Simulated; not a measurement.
# Direct or indirect: KScS2 (R-3m)

```yaml
crystal:
  lattice:
    - [1.90530, 1.10003, 7.23967]
    - [-1.90530, 1.10003, 7.23967]
    - [0.00000, -2.20005, 7.23967]
  atoms:
    - { symbol: Sc, position: [0.50000, 0.50000, 0.50000] }
    - { symbol: K, position: [0.00000, 0.00000, 0.00000] }
    - { symbol: S, position: [0.76887, 0.76887, 0.76887] }
    - { symbol: S, position: [0.23113, 0.23113, 0.23113] }
```

Method: PBE, independent particles, without spin-orbit coupling, line width 0.15 eV (Gaussian). The band structure gives a fundamental gap of 1.74 eV. The spectrum of vertical transitions near the edge:

```json
{"E (eV)": "1.26", "Im ε, E ∥ xy": "0.00", "Im ε, E ∥ z": "0.00"}
{"E (eV)": "1.38", "Im ε, E ∥ xy": "0.00", "Im ε, E ∥ z": "0.00"}
{"E (eV)": "1.50", "Im ε, E ∥ xy": "0.00", "Im ε, E ∥ z": "0.00"}
{"E (eV)": "1.62", "Im ε, E ∥ xy": "0.00", "Im ε, E ∥ z": "0.00"}
{"E (eV)": "1.74", "Im ε, E ∥ xy": "0.00", "Im ε, E ∥ z": "0.00"}
{"E (eV)": "1.86", "Im ε, E ∥ xy": "0.00", "Im ε, E ∥ z": "0.00"}
{"E (eV)": "1.98", "Im ε, E ∥ xy": "0.00", "Im ε, E ∥ z": "0.00"}
{"E (eV)": "2.10", "Im ε, E ∥ xy": "0.00", "Im ε, E ∥ z": "0.00"}
{"E (eV)": "2.22", "Im ε, E ∥ xy": "0.02", "Im ε, E ∥ z": "0.00"}
{"E (eV)": "2.34", "Im ε, E ∥ xy": "0.21", "Im ε, E ∥ z": "0.01"}
{"E (eV)": "2.46", "Im ε, E ∥ xy": "1.25", "Im ε, E ∥ z": "0.07"}
{"E (eV)": "2.58", "Im ε, E ∥ xy": "3.60", "Im ε, E ∥ z": "0.48"}
{"E (eV)": "2.70", "Im ε, E ∥ xy": "6.90", "Im ε, E ∥ z": "1.60"}
{"E (eV)": "2.82", "Im ε, E ∥ xy": "10.46", "Im ε, E ∥ z": "2.98"}
{"E (eV)": "2.94", "Im ε, E ∥ xy": "12.21", "Im ε, E ∥ z": "3.74"}
{"E (eV)": "3.06", "Im ε, E ∥ xy": "11.66", "Im ε, E ∥ z": "3.96"}
{"E (eV)": "3.18", "Im ε, E ∥ xy": "9.68", "Im ε, E ∥ z": "4.17"}
{"E (eV)": "3.30", "Im ε, E ∥ xy": "7.03", "Im ε, E ∥ z": "4.16"}
{"E (eV)": "3.42", "Im ε, E ∥ xy": "5.07", "Im ε, E ∥ z": "3.88"}
{"E (eV)": "3.54", "Im ε, E ∥ xy": "3.98", "Im ε, E ∥ z": "3.62"}
{"E (eV)": "3.66", "Im ε, E ∥ xy": "3.41", "Im ε, E ∥ z": "3.52"}
```

(1) Is the gap direct or indirect, and about where do vertical transitions set in?

Results:

(1) Indirect, by the band path, whose least direct gap is 2.47 eV. The curves fit this: they stay near zero above 1.74 eV and rise only from about 2.5 eV, though a forbidden direct transition would look alike. Lines are broadened by 0.15 eV, which spreads the edge, and phonons, which would give weak absorption from the fundamental gap up, are left out.

Wall times of the underlying runs (PBE, KScS2, 4 atoms, k-mesh 7×7×7, cutoff 420 eV), all on 4 threads of Arm Neoverse V2, shared host:

| run | dense mesh | wall time |
| --- | --- | --- |
| SCF and bands | – | 4.6 s |
| SCF and optical response | 10×10×10 | 31 s |

[Logs are printed without paths, hosts, clocks, repeated set-up lines and the standing remarks that a program may print on its own settings, such as how far it seeks lower states.]
